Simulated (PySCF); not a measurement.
Gas-phase reaction: WO₂Cl₂ + 4 O + H₂ ⇌ WO₂(OH)₂ + 2 ClO

Method: PySCF energies plus ideal-gas RRHO corrections (1 bar). † marks an energy on the PBE0/def2-TZVP geometry and frequencies; other levels use their own. Open shells (unrestricted): O (multiplicity 3, electronic degeneracy 9), ClO (multiplicity 2, electronic degeneracy 4); the rest are closed-shell singlets. Spin-orbit splitting is ignored; it lowers the true energy and changes the entropy of O, ClO. B3LYP is the form with VWN-RPA correlation. W: scalar-relativistic def2 core potential, no spin-orbit coupling. No R ln 2 is added for the mirror-image form of WO₂(OH)₂. The harmonic model lacks anharmonicity and excited electronic states, which grow with temperature; levels with a mode under 35 cm⁻¹ are left out. Soft modes under 120 cm⁻¹ make the harmonic entropy rough for WO₂Cl₂.

```tsv
level	ΔE electronic, kJ	ΔH°(298 K), kJ	ΔS°(298 K), J/K	ΔG°(600 K), kJ
B3LYP/def2-TZVP†	-1085	-1053	-330	-851
BLYP/def2-TZVP†	-1177	-1145	-330	-944
PBE/def2-SVP	-1206	-1176	-325	-978
PBE0/def2-QZVP†	-1097	-1065	-330	-864
PBE0/def2-SVP†	-1027	-995	-330	-794
PBE0/def2-TZVP	-1079	-1047	-330	-845
r2SCAN/def2-TZVP†	-1110	-1078	-330	-877
LDA/def2-TZVP†	-1561	-1529	-330	-1327
ωB97M-V/def2-TZVP†	-1088	-1056	-330	-854
```
ΔH° is lowest at LDA/def2-TZVP† and highest at PBE0/def2-SVP†. No reference value is set beside these.
